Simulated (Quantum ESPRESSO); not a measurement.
Field gradients of Rb3ScBr6 from a PBE PAW density (pw.x of a modified build of Quantum ESPRESSO, JTH datasets) with the all-electron reconstruction of Petrilli and co-workers. The input of pw.x:

```
&CONTROL
  calculation = 'scf'
  prefix = 'x'
  pseudo_dir = './pseudo'
  outdir = './out'
  tprnfor = .true.
/
&SYSTEM
  ibrav = 0
  nat = 10
  ntyp = 3
  ecutwfc = 40
  ecutrho = 160
  occupations = 'fixed'
  nbnd = 44
/
&ELECTRONS
  conv_thr = 1e-11
/
ATOMIC_SPECIES
Rb 85.468 Rb.GGA_PBE-JTH.UPF
Sc 44.956 Sc.GGA_PBE-JTH.UPF
Br 79.904 Br.GGA_PBE-JTH.UPF
CELL_PARAMETERS angstrom
    0.000000000000     5.910780000000     5.910780000000
    5.910780000000     0.000000000000     5.910780000000
    5.910780000000     5.910780000000     0.000000000000
ATOMIC_POSITIONS crystal
Rb     0.750000000000     0.750000000000     0.750000000000
Rb     0.250000000000     0.250000000000     0.250000000000
Rb     0.500000000000     0.500000000000     0.500000000000
Sc     0.000000000000     0.000000000000     0.000000000000
Br     0.775060000000     0.224940000000     0.224940000000
Br     0.224940000000     0.775060000000     0.775060000000
Br     0.224940000000     0.775060000000     0.224940000000
Br     0.775060000000     0.224940000000     0.775060000000
Br     0.224940000000     0.224940000000     0.775060000000
Br     0.775060000000     0.775060000000     0.224940000000
K_POINTS automatic
4 4 4 0 0 0
```
The geometry is a computed Materials Project entry, not a measured one. It is Rb3ScBr6 in Fm-3m; whether this form has been observed was not checked. Stability against distortions was not tested. The run has no spin polarisation.

Vzz is the sum of three terms, each taken along its main axis: the smooth valence density, the ions (nucleus and frozen core) with the augmentation charges of all other spheres, and the all-electron minus smooth density in the atom's own sphere. The split hangs on the datasets.  Cores are frozen. Against all-electron runs on small test molecules, this scheme's |Vzz| missed by −5 % on Br.

```json
[
 {"site": "Br (atoms 5, 6, 7, 8, 9, 10)", "smooth valence density": "-0.156", "ions and other spheres": "0.184", "own sphere": "[?]", "Vzz (a.u.)": "[?]"}
]
```

Q: What belongs in the gaps?

A: 
- Br (atoms 5, 6, 7, 8, 9, 10), own sphere: 1.102
- Br (atoms 5, 6, 7, 8, 9, 10), Vzz (a.u.): 1.130
